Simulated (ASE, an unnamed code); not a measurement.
composition TiAl, cell Ti24Al24, held well above this temperature first [in the run: it was liquid; mean temperature 2159 K (target 2160 K); density 3.11 g/cm³, volume +17 % from the start cell's; mean pressure -1.9 GPa against a target of 0], 2160 K. 24 frames were taken from MD with PBE (unnamed code) and computed both with PBE and with the machine-learned potential CHGNet 0.3.0 (ASE).

```yaml
plane_wave_cutoff: 420 eV
k-points: one point, (1/4, 1/4, 1/4)
Fermi-Dirac width: 0.186 eV
spin: not polarised; no spin-orbit coupling
```

The cell was prepared with CHGNet: 80 FIRE steps from the random lattice; melt: 920 steps of 1.5 fs, 2941 K, NVT (Langevin); cool: 230 steps of 1.5 fs, 2941 to 2160 K, NVT (Langevin); cool: 460 steps of 2.0 fs, 2160 K, Langevin with a Berendsen-type barostat every 10 steps; settle: 920 steps of 2.0 fs, 2160 K, Langevin with a Berendsen-type barostat every 10 steps; hold: 300 steps, 2160 K, NVT (Langevin) at the mean cell. DFT then ran 330 Langevin steps, with the cell rescaled towards the target pressure between stages. The atoms began on random sites, so units and networks may differ from a laboratory melt's. Atoms moved only 3.3 Å² (mean square) in the hot stage, so mixing may be incomplete. The cell wasn't fully relaxed to the target pressure: the run's mean is -1.9 GPa. On the run's last frame a denser k-mesh moved the forces by 0.035 eV/Å rms, the static pressure by 0.02 GPa and the free energy by 1 meV/atom, which is about how far such values are converged. Warnings of the run: stress scf threshold loose, symmetry auto disabled.

Estimate the errors of the potential against DFT for these frames.


* **rms force component in DFT**: 0.97 eV/Å
* **rms force difference, CHGNet less DFT**: 0.323 eV/Å
* **relative force difference**: 33 %
* **slope of CHGNet against DFT forces**: 1.08
* **rms difference of relative energies**: 16.1 meV/atom
* **spread of DFT energies over the frames**: 31.8 meV/atom
* **static pressure, CHGNet less DFT**: -0.12 GPa
* **force difference by element**: Al 0.223, Ti 0.399 eV/Å
Forces are off by 33 % of their rms size. The potential was trained on another code's PBE and PBE+U relaxation paths of database crystals (MPtrj), so part of the difference is that of settings: a denser k-mesh moves the DFT forces of one frame by 0.035 eV/Å rms and its pressure by 0.02 GPa.
